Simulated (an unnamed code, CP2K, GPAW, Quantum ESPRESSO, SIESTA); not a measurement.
## Code comparison for NbRu (P1, 2 atoms in the cell)

Self-consistent single point.

```
NbRu
1.0
    3.18649     0.00000     0.00000
    0.00000     3.18649     0.00000
    0.00000     0.00000     3.18649
Nb Ru
1 1
Direct
  0.98809   0.01268   0.00951
  0.51191   0.48732   0.49049
```

Shared settings, as the unnamed code writes them: kpoints.mp_grid.grid = 8 8 8; scf.occupations.method = gaussian; scf.occupations.width = 0.136 eV. Potentials and cutoffs stand in the table.

```csv
code,model,pressure (GPa),largest force (eV/Å),cutoff
Quantum ESPRESSO,"PBEsol, GBRV 1.5 ultrasoft (PBESOL) pseudopotentials",-9.56,0.254,40 Ry
unnamed code,"PBEsol, PAW files made with PBE",-9.27,0.258,420 eV
SIESTA,"GGA PBEsol, numerical atomic orbitals TZP, PseudoDojo PBEsol standard norm-conserving potentials (rewritten from UPF to PSML)",-10.77,0.324,grid 400 Ry
GPAW,"PBEsol, GPAW PAW datasets PBEsol (made by gpaw-setup)",-9.81,0.252,600 eV
CP2K,"PBEsol, GPW, DZVP-MOLOPT-SR-GTH basis, GTH-PBE potentials (GTH_POTENTIALS)",-8.74,0.250,grid 500 Ry
```

On the unnamed code's run: spin polarisation is off.

The spread over the programs that give each value: pressure within 2.03 GPa; largest force within 0.074 eV/Å.

SIESTA and CP2K use small atom-centred bases, whose incompleteness enters pressures, forces and empty levels differently from a plane-wave cutoff. The unnamed code's pressure is given at a fixed set of plane waves, as the other plane-wave codes print theirs; with its correction for the finite basis it is -9.18 GPa. In the pressure, SIESTA (by 1.21) lies more than 1 GPa from the median of the plane-wave programs.

The starting cell comes from a database of computed structures (which also holds hypothetical and non-ambient phases and stackings), without a prior relaxation at this level. Its atoms were displaced at random from the sites of space group no. 221.

Keys are those of the unnamed code.
